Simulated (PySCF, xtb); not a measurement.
CH4GeO2, SMILES [CH](=O)[GeH2][OH]. One conformer was computed; it need not be the lowest.

Harmonic wavenumbers (cm⁻¹) from GFN2-xTB run with xtb at its own minimum, in rising order: 51, 149, 222, 283, 397, 559, 567, 609, 665, 754, 778, 818, 1324, 1755, 1889, 1995, 2666, 3639.

Task: What does PBE-D3(BJ)/def2-SVP (PySCF) give at its own minimum? (The exact figures need the calculation; the answer reports its results.)

Result: 55, 112, 202, 293, 372, 578, 627, 669, 752, 806, 839, 905, 1312, 1752, 2046, 2098, 2719, 3735. Paired by order, the mean absolute difference is 53 cm⁻¹ and the zero-point energies are 27.3 and 28.4 kcal/mol.
